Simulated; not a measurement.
C2H7ClOSn (SMILES CC[O][SnH2][Cl]), singlet, at a GFN2-xTB geometry (such geometries of metal compounds can be far from the true shape) (all electrons, no relativity); CASSCF(6,5)/STO-3G.

Here is a job for the program.
Input for the program:
```yaml
crystal:
  periodic: [false, false, false]
  atoms:
    - {symbol: Sn, position_ang: [0.65175513, 0.58826462, 0.13060617]}
    - {symbol: Cl, position_ang: [1.38943396, -1.46681894, -0.54617349]}
    - {symbol: O, position_ang: [-1.30007464, 0.47339138, 0.10105956]}
    - {symbol: C, position_ang: [-2.15358580, -0.54780448, 0.55490941]}
    - {symbol: C, position_ang: [-3.33666557, -0.65329271, -0.39372745]}
    - {symbol: H, position_ang: [0.84255754, 1.83259643, -0.97962991]}
    - {symbol: H, position_ang: [1.29315157, 0.95200188, 1.66944550]}
    - {symbol: H, position_ang: [-2.50166034, -0.30196974, 1.56478844]}
    - {symbol: H, position_ang: [-1.63615474, -1.51375175, 0.60105283]}
    - {symbol: H, position_ang: [-3.84638391, 0.30419711, -0.45057603]}
    - {symbol: H, position_ang: [-4.02913822, -1.41116582, -0.03813580]}
    - {symbol: H, position_ang: [-2.98840042, -0.91976517, -1.38787214]}
basis:
  gaussian:
    orbitals: STO-3G
hamiltonian:
  xc: hf
magnetization: {spin_polarized: false}
correlation: {active_space: {window: {electrons: 6, orbitals: 5}}}
```

### Question
Predict the main parts of the log of this run.

### Answer

```
Functional definition: HF
775 factors; integrals over basis functions are off by at most 4.2e-5 eV
mean field evaluation 1: about -178795.3489 eV, gradient 2.4e1 eV
mean field evaluation 2: about -178795.5406 eV, gradient 2.4e1 eV
mean field evaluation 4: about -178797.8693 eV, gradient 1.7e0 eV
mean field evaluation 8: about -178797.8844 eV, gradient 8.5e-4 eV
mean field -178797.88442392 eV, -6570.7010590201 hartree, gradient 6.7e-6 eV, S^2 0.000000; 0 other end points of the search recorded, 0 dependent functions left out
reference -178797.88442392 eV, -6570.7010590201 hartree; 47, 47 occupied and 11, 11 virtual orbitals, 775 factors
state -178799.07712606 eV, -6570.7448900154 hartree
Total energy: -178799.07712606 eV, -6570.7448900154 hartree
```
